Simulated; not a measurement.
Input and output of a self-consistent single point for AuCl (P4_2/mmc, 4 atoms in the cell) (unnamed code).

Method: PBE (plane waves, PAW; the unnamed code).

```xyz
4
Lattice="3.3475 0.0000 0.0000 0.0000 3.3475 0.0000 0.0000 0.0000 5.8942" Properties=species:S:1:pos:R:3 pbc="T T T"
Au     0.0000     1.6737     0.0000
Au     1.6737     0.0000     2.9471
Cl     0.0000     0.0000     1.4736
Cl     0.0000     0.0000     4.4207
```

Reference input (self-consistent single point, DFT, PBE, plane waves, default PAW files): basis.ecutwfc = 420 eV; kpoints.mp_grid.grid = 8 8 5; hamiltonian.xc = pbe; hamiltonian.pseudopotentials = {kind: paw} (the program's default PAW files); scf.occupations.method = fermi_dirac; scf.occupations.width = 0.136 eV. This run's input differs from it in these lines:

Input for the unnamed code:
```diff
@@ -18,3 +18,3 @@
 scf:
-  occupations: { method: fermi_dirac, width: 0.136 }
+  occupations: { method: fermi_dirac, width: 0.03 }
 output:
```

Output (repeated stretches shortened):

```
SCF iter   1: F=—  HF=-28451.588478 eV  |F-HF|=—  |Δ(HF+E_count)|=         —  Δρ=1.49e-2  dr2=9.51e-2  ethr=1.77e-3  ⟨swp⟩=6.1  Hψ=6267  notcnv=0
all-band conjugate gradients solve this SCF's bands
preconditioner: auto → LDOS
SCF iter   2: F=—  HF=-28451.572405 eV  |F-HF|=—  |Δ(HF+E_count)|=   1.61e-2  Δρ=8.42e-3  dr2=4.07e-2  ethr=1.83e-4  ⟨swp⟩=2.4  Hψ=3114  notcnv=0  defer=65
   [... lines left out ...]
SCF iter   3: F=—  HF=-28451.560137 eV  |F-HF|=—  |Δ(HF+E_count)|=   1.23e-2  Δρ=1.70e-3  dr2=5.48e-4  ethr=7.83e-5  ⟨swp⟩=2.1  Hψ=2296  notcnv=0  defer=65
SCF iter   4: F=—  HF=-28451.560221 eV  |F-HF|=—  |Δ(HF+E_count)|=   8.40e-5  Δρ=2.98e-4  dr2=4.01e-5  ethr=1.05e-6  ⟨swp⟩=2.0  Hψ=2469  notcnv=0  defer=65
SCF iter   5: F=—  HF=-28451.560214 eV  |F-HF|=—  |Δ(HF+E_count)|=   7.03e-6  Δρ=7.83e-5  dr2=1.53e-6  ethr=7.71e-8  ⟨swp⟩=2.0  Hψ=2050  notcnv=0  defer=65
SCF iter   6: F=-28451.560216 eV  HF=-28451.560216 eV  |F-HF|=6.47e-9  |Δ(HF+E_count)|=   2.57e-6  Δρ=7.30e-6  dr2=2.06e-8  ethr=1.92e-10  ⟨swp⟩=9.5  Hψ=6743  notcnv=0
SCF 1 converged in 6 iterations: F = -28451.560216 eV  dr2 = 2.06e-8
Free energy (F): -28451.560216 eV
Internal energy: -28451.557484 eV  (E = F + TS)
E sigma→0 (E₀):  -28451.558850 eV
Entropy (-TS):   -0.002732 eV (-0.683 meV/atom)
Fermi energy:    16.510481 eV
--- Forces (eV/Å), atoms counted from 1 ---
  atom   1  Au     0.00000000    -0.00000000     0.00000000
   [... zero for the other atoms too ...]
--- Stress (GPa, compression-positive) ---
       55.477632       0.000000       0.000000
        0.000000      55.477632      -0.000000
        0.000000      -0.000000      87.803548
  P = ⅓ Tr σ = 66.2529 GPa (662.529 kbar)
  The stress holds the Pulay correction. Without it, at fixed plane waves, as pw.x and ABINIT print it: P = 66.2032 GPa
```

The run converged in 6 iterations. Against the reference run the free energy rises by 8.1 meV/atom and the pressure goes from 66.09 to 66.25 GPa.

The starting cell was generated: these elements placed on a structure prototype, without a prior relaxation; it need not be a known phase or ordering of this composition. Its lattice was rescaled by a random factor within 2.5 % of one. Spin-orbit coupling is off. With a pressure of about 66 GPa the cell is away from its equilibrium volume at this level. The unnamed code's pressure includes its estimate of the finite-basis (Pulay) stress. The run gives no clean gap (levels at the Fermi energy touch, overlap or are partly filled at this smearing), which alone does not show that the compound is a metal.
